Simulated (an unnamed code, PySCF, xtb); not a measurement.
Isomers of C2H2Cl2: 1 is Cl/C=C\Cl, 2 is C(/Cl)=C\Cl; one conformer of each (the lowest of an xTB search), B3LYP-D3(BJ)/def2-TZVP minima.
Isomer 1 (charge 0, multiplicity 1):
```xyz
6

Cl     1.7249     1.1427     0.0511
C      0.6509    -0.2010     0.0135
C     -0.6709    -0.1176    -0.0169
Cl    -1.5681     1.3505    -0.0245
H      1.1407    -1.1636     0.0162
H     -1.2775    -1.0110    -0.0394
```
Isomer 2 (charge 0, multiplicity 1, Z-matrix in Å and degrees):
```
C
C 1 1.3222
H 1 1.0795 2 123.72
H 2 1.0795 1 123.72 3 -180.00
Cl 2 1.7304 4 114.59 1 -180.00
Cl 1 1.7304 3 114.59 2 180.00
```

| level | electronic energy of isomer 2 less that of isomer 1 (kJ/mol) | minus CCSD(T)/CBS(cc-pV(T+d)Z, cc-pV(Q+d)Z) | cost |
|---|---|---|---|
| GFN2-xTB | -3.3 | -5.8 | - |
| BP86/6-31G* | 1.3 | -1.2 | - |
| revPBE-D4/def2-TZVPP | 3.4 | 1.0 | ×1 |
| r2SCAN-D4/def2-TZVPP | 3.3 | 0.9 | ×1 |
| B3LYP/LANL2DZ | -0.9 | -3.4 | - |
| PBE0/def2-TZVPP | 2.2 | -0.3 | ×1 |
| BHLYP/def2-TZVPP | 1.0 | -1.5 | ×1 |
| CAM-B3LYP-D4/def2-TZVPP | 2.2 | -0.3 | ×2 |
| MP2/cc-pV(D+d)Z | 1.7 | -0.7 | - |
| SCS-MP2/cc-pV(T+d)Z | 1.8 | -0.7 | - |
| CCSD/cc-pV(T+d)Z | 1.1 | -1.4 | - |
| CCSD(T)/cc-pV(D+d)Z | 0.4 | -2.1 | ×3 |
| CCSD(T)/cc-pV(T+d)Z | 1.4 | -1.0 | ×20 |
| CCSD(T)/CBS(cc-pV(T+d)Z, cc-pV(Q+d)Z) | 2.5 | 0.0 | ×200* |

 The comparison column counts from a level with limits of its own.

The rows run from -3.3 (GFN2-xTB) to 3.4 kJ/mol (revPBE-D4/def2-TZVPP).

No zero-point or thermal terms.

Cores are frozen in the correlated methods. CBS(a, b) extrapolates the correlation energy as X⁻³ and adds the Hartree–Fock energy of set b. Rows in 6-31G*, LANL2DZ carry no dispersion term and start afresh at each structure (6-31G* with six Cartesian d functions). LANL2DZ brings its own core potentials from Na on.

Programs: unnamed code; PySCF for 6-31G* rows, LANL2DZ rows, the dispersion terms; xtb for the GFN methods.

Costs are rough ratios of core time to PBE/def2-TZVPP (about 5 s over the structures, on one shared machine); a dash marks a level with no comparable run of its own. A star marks coupled-cluster runs past 200 virtual orbitals, where the program's memory plan changes under this machine's limit, so their costs aren't comparable with smaller runs.
